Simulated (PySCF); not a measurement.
Gas-phase reaction: 2 BaF → Ba + BaF2

Computed with PySCF (xtb for GFN2) and rigid-rotor harmonic-oscillator thermochemistry at 1 bar. The comparison is the NASA 1993 polynomial table, which mixes measured and estimated data. S°(298 K) at PBE0/def2-TZVP differs from the NASA 1993 table for BaF2 (-6 J/mol/K); whether the harmonic model or the table's entry is off was not settled. † marks an energy on the PBE0/def2-TZVP geometry and frequencies; other levels use their own. MP2 and CCSD(T) freeze the core. Open shells (unrestricted): BaF (multiplicity 2); the rest are closed-shell singlets. GFN2 has no spin-polarisation term. Ba: scalar-relativistic def2 core potential, no spin-orbit coupling. MP2 isn't extrapolated to the basis-set limit; its ΔH°(298 K) is -9.1 kJ in def2-SVP and -3.5 kJ in def2-TZVPP. CCSD(T) isn't extrapolated to the basis-set limit; its ΔH°(298 K) is -17.3 kJ in def2-SVP and -10.2 kJ in def2-TZVPP. The harmonic model lacks anharmonicity and excited electronic states, which grow with temperature; levels with a mode under 35 cm⁻¹ are left out. Soft modes under 120 cm⁻¹ make the harmonic entropy rough for BaF2. The table's entry may be an old estimate for BaF, BaF2 (not checked at source).

| level | ΔH°(298 K), kJ | minus table | ΔG°(1400 K), kJ |
|---|---|---|---|
| table | 19.7 | - | 44.5 |
| BLYP/def2-TZVP† | -0.4 | -20.1 | 33.0 |
| CCSD(T)/def2-TZVPP† | -10.2 | -29.9 | 23.2 |
| GFN2-xTB | 244.7 | 225.0 | 265.9 |
| MP2/def2-TZVPP† | -3.5 | -23.2 | 29.9 |
| PBE/def2-TZVP† | 6.8 | -12.9 | 40.2 |
| PBE0/def2-SVP† | 2.8 | -16.9 | 36.2 |
| LDA/def2-TZVP† | 7.0 | -12.7 | 40.4 |
